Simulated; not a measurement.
DFT, PBE, plane waves, the program's default PAW files: TiAl2O5 (from the phase in space group 63, mp-4930) (O10Al4Ti2), 16 atoms, spin-polarised from a ferromagnetic start (1 μB on Ti), ending non-magnetic. Basis and mesh were picked for this test and aren't claimed converged.

```yaml
cell: 5.01, 5.01, 9.67 Å; 90, 90, 137.9°
task: single point
k mesh: 6×6×2
hamiltonian.xc: pbe
kind_of_files: paw
scf.occupations.method: fermi_dirac
scf.occupations.width: 0.05 eV
output.forces: true
magnetization.spin_polarized: true
binding of workers (--pin): off
k-point pools (--kpoint-pools): 1
memory maximum (--max-ram): 8GiB
accuracy: medium (default)
basis.precision: auto (default)
basis.xc_grid: 2 (default)
scf.mixing.algorithm: auto (default)
scf.mixing.preconditioner: auto (default)
scf.convergence.dr2_threshold: 1e-07 (default)
scf.lower_state_search: light (default)
k-points after symmetry (for each spin): 26
bands_at_the_start: 65
electrons: 96
plane waves at Γ: 3145
cutoff (eV): 420
FFT grid: 36×36×72
symmetry_operations: 8
```

One run each.

All on 4 threads. Base settings, kept where nothing else is said: scf.eigensolver.kind = auto (default), scf.eigensolver.mixed_precision = false (default), scf.eigensolver.cushion = auto (default), scf.eigensolver.full_accuracy = false (default), scf.algorithm = auto (default) (scf.eigensolver.max_subspace_factor, scf.eigensolver.real_solve not set). The settings tried:
- scf.eigensolver.kind = davidson
- scf.eigensolver.real_solve = false
- scf.eigensolver.kind = davidson, scf.eigensolver.max_subspace_factor = 6
- scf.eigensolver.kind = davidson, scf.eigensolver.cushion = true
- scf.eigensolver.kind = davidson, scf.eigensolver.mixed_precision = true
- the base settings
- scf.eigensolver.mixed_precision = true
- scf.eigensolver.full_accuracy = true
- scf.algorithm = direct_min
- scf.algorithm = density_mixing
- scf.eigensolver.kind = davidson, scf.eigensolver.max_subspace_factor = 2

### Question
Which settings need the fewest applications of H to a band, which the most, and do any fail to converge?

### Answer
Fewest applications of H to a band, with those close behind: scf.eigensolver.real_solve = false (80277); the base settings (80575); scf.algorithm = density_mixing (80575). Most among those that reach the base run's result: scf.algorithm = direct_min (526777). All converged.

```json
[
 {"setting": "scf.eigensolver.real_solve = false", "applications of H to a band": "80277", "SCF iterations (all cycles of the run, searches included)": "12", "end": "converged"},
 {"setting": "the base settings", "applications of H to a band": "80575", "SCF iterations (all cycles of the run, searches included)": "12", "end": "converged"},
 {"setting": "scf.algorithm = density_mixing", "applications of H to a band": "80575", "SCF iterations (all cycles of the run, searches included)": "12", "end": "converged"},
 {"setting": "scf.eigensolver.kind = davidson, scf.eigensolver.cushion = true", "applications of H to a band": "129066", "SCF iterations (all cycles of the run, searches included)": "13", "end": "converged"},
 {"setting": "scf.eigensolver.kind = davidson", "applications of H to a band": "133457", "SCF iterations (all cycles of the run, searches included)": "13", "end": "converged"},
 {"setting": "scf.eigensolver.kind = davidson, scf.eigensolver.max_subspace_factor = 6", "applications of H to a band": "133457", "SCF iterations (all cycles of the run, searches included)": "13", "end": "converged"},
 {"setting": "scf.eigensolver.kind = davidson, scf.eigensolver.max_subspace_factor = 2", "applications of H to a band": "178696", "SCF iterations (all cycles of the run, searches included)": "16", "end": "converged"},
 {"setting": "scf.eigensolver.kind = davidson, scf.eigensolver.mixed_precision = true", "applications of H to a band": "187293", "SCF iterations (all cycles of the run, searches included)": "15", "end": "converged"},
 {"setting": "scf.eigensolver.mixed_precision = true", "applications of H to a band": "187293", "SCF iterations (all cycles of the run, searches included)": "15", "end": "converged"},
 {"setting": "scf.eigensolver.full_accuracy = true", "applications of H to a band": "237930", "SCF iterations (all cycles of the run, searches included)": "13", "end": "converged"},
 {"setting": "scf.algorithm = direct_min", "applications of H to a band": "526777", "SCF iterations (all cycles of the run, searches included)": "12", "end": "converged"}
]
```

An iteration's cost differs between solvers, so these counts don't give the time.

Keys are those of the program.
